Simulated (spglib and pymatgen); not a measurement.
## Nb4Co2C structure problem

Here is the system:

```
CELL_PARAMETERS angstrom
      0.00000     5.84382     5.84382
      5.84382     0.00000     5.84382
      5.84382     5.84382     0.00000
ATOMIC_POSITIONS crystal
  Nb 0.12500 0.62500 0.62500
  Nb 0.62500 0.62500 0.12500
  Nb 0.62500 0.12500 0.62500
  Nb 0.62500 0.62500 0.62500
  Nb 0.81274 0.81274 0.18726
  Nb 0.06274 0.06274 0.43726
  Nb 0.18726 0.18726 0.81274
  Nb 0.43726 0.43726 0.06274
  Nb 0.18726 0.81274 0.81274
  Nb 0.43726 0.06274 0.06274
  Nb 0.81274 0.18726 0.18726
  Nb 0.06274 0.43726 0.43726
  Nb 0.81274 0.18726 0.81274
  Nb 0.06274 0.43726 0.06274
  Nb 0.18726 0.81274 0.18726
  Nb 0.43726 0.06274 0.43726
  Co 0.73952 0.42016 0.42016
  Co 0.82984 0.82984 0.51048
  Co 0.42016 0.73952 0.42016
  Co 0.82984 0.82984 0.82984
  Co 0.42016 0.42016 0.42016
  Co 0.82984 0.51048 0.82984
  Co 0.42016 0.42016 0.73952
  Co 0.51048 0.82984 0.82984
  C  0.62500 0.12500 0.12500
  C  0.12500 0.12500 0.62500
  C  0.12500 0.62500 0.12500
  C  0.12500 0.12500 0.12500
```

Problem. What is the symmetry of this crystal? Give space group, standard cell and sites.

Solution. Cubic, point group m-3m, Pearson symbol cF112; the primitive cell holds 28 atoms. Sites, in one of the equivalent choices of origin:

Space group Fd-3m, origin choice 1 (No. 227); a = b = c = 11.6876 Å, α = β = γ = 90.00°

| atom | site | symmetry | x | y | z |
|---|---|---|---|---|---|
| Nb | 16c | .-3m | 0.1250 | 0.1250 | 0.1250 |
| Nb | 48f | 2.mm | 0.0000 | 0.0000 | 0.3127 |
| Co | 32e | .3m | 0.3298 | 0.3298 | 0.3298 |
| C | 16d | .-3m | 0.6250 | 0.6250 | 0.6250 |

Coordinates from mp-1193683 of the Materials Project (computed, not measured). Analysis: spglib and pymatgen, 0.01 Å.
